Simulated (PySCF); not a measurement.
Gas-phase reaction: 3 BCl3.NH3 ⇌ B3N3Cl3H3 + 6 HCl

Method: PySCF energies (xtb for GFN2) plus ideal-gas RRHO corrections (1 bar). † marks an energy on the PBE0/def2-TZVP geometry and frequencies; other levels use their own. MP2 freezes the core. 6-31G* has spherical d functions here. All species are closed-shell singlets. B3LYP is the form with VWN-RPA correlation. Adducts (BCl3.NH3) have no counterpoise correction, and HF, PBE, BLYP, B3LYP and PBE0 lack dispersion. BCl3.NH3: computed as isolated molecules; such fragments, hydroxides, amides, oligomers or adducts are transient or little studied in the gas. MP2 isn't extrapolated to the basis-set limit; its ΔH°(298 K) is 133.4 kJ in def2-SVP and 124.3 kJ in def2-TZVPP. The harmonic model lacks anharmonicity and excited electronic states, which grow with temperature; levels with a mode under 35 cm⁻¹ are left out. Internal rotation in BCl3.NH3 is treated as a harmonic vibration of one conformer, which makes the entropy rough. Soft modes under 120 cm⁻¹ make the harmonic entropy rough for B3N3Cl3H3.

ΔH° and ΔS° at 298 K: B3LYP/6-31G* 113 kJ, 511 J/K; BLYP/def2-TZVP† -3 kJ, 510 J/K; GFN2-xTB -37 kJ, 467 J/K; HF/6-31G* 54 kJ, 519 J/K; HF/def2-TZVP† -26 kJ, 510 J/K; MP2/def2-TZVPP† 124 kJ, 510 J/K.

Q: With the heat capacities included, give log10 K (1 bar) at 600, 1200, 1400, 1800, 2000 K from B3LYP/6-31G*, BLYP/def2-TZVP†, GFN2-xTB, HF/6-31G*, HF/def2-TZVP†, MP2/def2-TZVPP†.

A: 
```json
[
 {"T (K)": "600", "B3LYP/6-31G*": "17.0", "BLYP/def2-TZVP†": "27.0", "GFN2-xTB": "27.6", "HF/6-31G*": "22.6", "HF/def2-TZVP†": "29.0", "MP2/def2-TZVPP†": "15.9"},
 {"T (K)": "1200", "B3LYP/6-31G*": "21.8", "BLYP/def2-TZVP†": "26.8", "GFN2-xTB": "25.6", "HF/6-31G*": "24.9", "HF/def2-TZVP†": "27.8", "MP2/def2-TZVPP†": "21.2"},
 {"T (K)": "1400", "B3LYP/6-31G*": "22.5", "BLYP/def2-TZVP†": "26.7", "GFN2-xTB": "25.2", "HF/6-31G*": "25.2", "HF/def2-TZVP†": "27.6", "MP2/def2-TZVPP†": "21.9"},
 {"T (K)": "1800", "B3LYP/6-31G*": "23.2", "BLYP/def2-TZVP†": "26.5", "GFN2-xTB": "24.7", "HF/6-31G*": "25.6", "HF/def2-TZVP†": "27.2", "MP2/def2-TZVPP†": "22.8"},
 {"T (K)": "2000", "B3LYP/6-31G*": "23.5", "BLYP/def2-TZVP†": "26.4", "GFN2-xTB": "24.5", "HF/6-31G*": "25.6", "HF/def2-TZVP†": "27.0", "MP2/def2-TZVPP†": "23.1"}
]
```
